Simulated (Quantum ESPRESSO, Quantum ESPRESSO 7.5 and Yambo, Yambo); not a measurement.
# SiSnHF (chair-type functionalised monolayer): G0W0 with and without spin-orbit coupling

Is the spin-orbit change of the gap of SiSnHF (chair-type functionalised monolayer) the same in DFT and in GW?

Main program and level: Quantum ESPRESSO 7.5 and Yambo 5.3.0; PBE and many-body steps on it, plane waves.

Most raw output is cut from this account.

### 1. Set-up

The cell holds 4 atoms: 1 Si, 1 Sn, 1 H and 1 F. Its edges and angles: a = 4.397 Å, b = 4.397 Å, c = 17.000 Å, α = 90.0°, β = 90.0°, γ = 120.0°. Vacuum lies along c.

The structure was relaxed with PBE. The runs that relaxed it are not among those shown.

### 2. Empty states on the mesh, 6×6×1 mesh, 110 bands

This step: Quantum ESPRESSO 7.5; DFT, PBE, plane waves, norm-conserving pseudopotentials.

The sums over transitions need many empty states on a uniform mesh; this step solves for them.

pw.in reads:

```
&control
  calculation = 'nscf'
  prefix = 'x'
  outdir = 'o'
  pseudo_dir = 'pseudo'
/
&system
  ibrav = 0
  nat = 4
  ntyp = 4
  ecutwfc = 84.0
  nbnd = 110
  force_symmorphic = .true.
/
&electrons
  conv_thr = 1e-9
  electron_maxstep = 80
  diago_full_acc = .true.
  diago_thr_init = 5e-6
/
ATOMIC_SPECIES
  Si 28.085 Si.upf
  Sn 118.71 Sn.upf
  H 1.008 H.upf
  F 18.998 F.upf
CELL_PARAMETERS angstrom
  4.3969445804 -0.0000000001 0.0000000000
  -2.1984722901 3.8078657057 0.0000000000
  0.0000000000 0.0000000000 17.0000000000
ATOMIC_POSITIONS crystal
  Si 0.3333333333 0.6666666667 0.5318247529
  Sn 0.6666666667 0.3333333333 0.4926098921
  H 0.3333333333 0.6666666667 0.6205010181
  F 0.6666666667 0.3333333333 0.3777231605
K_POINTS automatic
  6 6 1 0 0 0
```

The run is started by

```bash
$ OMP_NUM_THREADS=1 mpirun -n 4 pw.x -nk 4 -in pw.in > pw.out
```

It took 50 s on 4 MPI ranks of Arm Neoverse V2, shared host; peak memory 1.4 GiB.

Numbers from this step:

```yaml
gap: 0.8481 eV
k_of_the_valence_top: 0, 0, 0
k_of_the_conduction_bottom: 0, 0, 0
least_direct_gap: 0.8481 eV
k_points_computed: 7
lowest_point_of_the_top_converged_band_above_the_valence_top: 29.91 eV
```

On this mesh the gap is 0.848 eV.

The density comes from a self-consistent run that is not shown.

### 3. Conversion and set-up

This step: Yambo 5.3.0; conversion and set-up on PBE, plane waves, norm-conserving pseudopotentials.

The states are converted to the many-body program's format and the q mesh is built.

The run is started by

```bash
$ (cd o/x.save; p2y > p2y.log; mv SAVE ../..); yambo > setup.log
```

### 4. Scalar-relativistic

G0W0 replaces the xc potential by the self-energy, built once from these orbitals. Only a window of levels is corrected, while the sums run over the empty bands that the input names.

This step: G0W0 on PBE, plane waves, norm-conserving pseudopotentials.

gw1.in reads:

```
HF_and_locXC
gw0
dyson
ppa
em1d
rim_cut
rim_w
RandQpts= 3000000
RandGvec= 100 RL
CUTGeo= "slab z"
RandGvecW= 9 RL
EXXRLvcs= 84 Ry
VXCRLvcs= 336 Ry
Chimod= "HARTREE"
% BndsRnXp
 1 | 110 |
%
NGsBlkXp= 5.5 Ry
% LongDrXp
 1 | 1 | 0 |
%
% GbndRnge
 1 | 110 |
%
DysSolver= "n"
ExtendOut
PPAPntXp= 27.21138 eV
% QPkrange
 1 | 1 | 16 | 19 |
%
```

The run is started by

```bash
$ OMP_NUM_THREADS=1 mpirun -n 4 yambo -F gw1.in -J gw1 -C gw1 > gw1.log
```

Numbers from this step:

- G0W0 gap on the points computed: 1.961 eV
- starting gap on the mesh: 0.8481 eV
- k of the valence top: 0, 0, 0
- k of the conduction bottom: 0, 0, 0
- least direct G0W0 gap on the computed points: 1.961 eV
- Z at the valence top: 0.7042
- Z at the conduction bottom: 0.7079

The gap on the mesh goes from 0.85 eV to 1.96 eV, a correction of +1.11 eV.

### 5. Empty states on the mesh, 6×6×1 mesh, 220 bands

This step: Quantum ESPRESSO 7.5; DFT, PBE with spin-orbit coupling, plane waves, norm-conserving pseudopotentials.

pw.in, as its differences from that of step 2:

```diff
@@ -11,4 +11,6 @@
   ecutwfc = 84.0
-  nbnd = 110
+  nbnd = 220
   force_symmorphic = .true.
+  noncolin = .true.
+  lspinorb = .true.
 /
```

The run is started by

```bash
$ OMP_NUM_THREADS=1 mpirun -n 4 pw.x -nk 4 -in pw.in > pw.out
```

It took 4.8 min on 4 MPI ranks; peak memory 4.1 GiB.

This step gave:

```yaml
gap: 0.7703 eV
k_of_the_valence_top: 0, 0, 0
k_of_the_conduction_bottom: 0, 0, 0
least_direct_gap: 0.7703 eV
k_points_computed: 7
lowest_point_of_the_top_converged_band_above_the_valence_top: 29.82 eV
```

On this mesh the gap is 0.770 eV.

The density comes from a self-consistent run that is not shown, made with spin-orbit coupling and fully relativistic files.

### 6. Conversion and set-up

This step: Yambo 5.3.0; conversion and set-up on PBE with spin-orbit coupling, plane waves, norm-conserving pseudopotentials.

The run is started by

```bash
$ (cd o/x.save; p2y > p2y.log; mv SAVE ../..); yambo > setup.log
```

### 7. With spin-orbit coupling

This step: G0W0 on PBE with spin-orbit coupling, plane waves, norm-conserving pseudopotentials.

gw3.in, as its differences from gw1.in of step 4:

```diff
@@ -15,3 +15,3 @@
 % BndsRnXp
- 1 | 110 |
+ 1 | 220 |
 %
@@ -22,3 +22,3 @@
 % GbndRnge
- 1 | 110 |
+ 1 | 220 |
 %
@@ -28,3 +28,3 @@
 % QPkrange
- 1 | 1 | 16 | 19 |
+ 1 | 1 | 31 | 38 |
 %
```

The run is started by

```bash
$ OMP_NUM_THREADS=1 mpirun -n 4 yambo -F gw3.in -J gw3 -C gw3 > gw3.log
```

This step gave:

| Quantity | Value |
| --- | --- |
| G0W0 gap on the points computed | 1.873 eV |
| starting gap on the mesh | 0.7703 eV |
| k of the valence top | 0, 0, 0 |
| k of the conduction bottom | 0, 0, 0 |
| least direct G0W0 gap on the computed points | 1.873 eV |
| Z at the valence top | 0.7045 |
| Z at the conduction bottom | 0.7074 |

Against G0W0 in Yambo (6×6×1 mesh, 110 bands, screening to 74.8 eV, Godby-Needs plasmon pole), the gap moves by −0.087 eV.

### 8. Side by side

```tsv
run	mesh	bands	screening cutoff (eV)	DFT gap (eV)	gap on the mesh (eV)	direct (eV)
scalar-relativistic	6×6×1	110	74.8	0.848	1.961	1.961
with spin-orbit coupling	6×6×1	220	74.8	0.770	1.873	1.873
```

### 9. Results

- scalar-relativistic: 1.961 eV
- with spin-orbit coupling: 1.873 eV
- known limits: not at the basis limit; no spin-orbit coupling in some runs

What this shows: With spin-orbit coupling: −0.087 eV against scalar-relativistic, −0.078 eV of it in the start. Bands and cutoff are finite, so the gap is not at the basis limit. The miss can reach some tenths of an eV and take either sign; the mesh is an error of its own. In the G0W0 runs levels were corrected at 1 k point alone, so a gap called «on the mesh» is the least over those, and an edge elsewhere would be missed.

[Paths, hosts, dates, memory and timing lines, banners, echoed tables and standing remarks are left out of the program output.]

[Logs are printed without paths, hosts, clocks, repeated set-up lines and the standing remarks that a program may print on its own settings, such as how far it seeks lower states.]

[Runs of the session that timed out or met a known fault of the program may be left out.]

[Hosts, paths, dates, database ids (printed as entryN), source tags and the programs' standing remarks are cut or masked in the printed files.]
